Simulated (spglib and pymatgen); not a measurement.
Space group P6₃/mmc (No. 194); a = 3.980 Å, b = 3.980 Å, c = 5.024 Å, α = 90.00°, β = 90.00°, γ = 120.00°

```
atom  site  symmetry       x       y       z
----  ----  --------  ------  ------  ------
Ni      2d      -6m2  0.6667  0.3333  0.2500
Ni      2a      -3m.  0.0000  0.0000  0.0000
Ge      2c      -6m2  0.3333  0.6667  0.2500
```

In the conventional cell, repeated periodically, the Ge atom at (0.3333, 0.6667, 0.2500) of the first cell is removed; no atom relaxes.

Task: Which space group has the crystal after this change?

Result: Hexagonal, point group -6m2 (order 12, from 24), Pearson symbol hP5. (No energy is implied.) Sites in one of the equivalent settings:

Space group P-6m2 (No. 187); a = b = 3.9798 Å, c = 5.0239 Å, α = β = 90.00°, γ = 120.00°

```csv
atom,site,symmetry,x,y,z
Ni,1e,-6m2,0.6667,0.3333,0.0000
Ni,1d,-6m2,0.3333,0.6667,0.5000
Ni,2g,3m.,0.0000,0.0000,0.2500
Ge,1f,-6m2,0.6667,0.3333,0.5000
```

The structure is the DFT-relaxed one (GGA, GGA+U or r2SCAN) of Materials Project entry mp-1594. By spglib and pymatgen, symprec 0.01 Å.
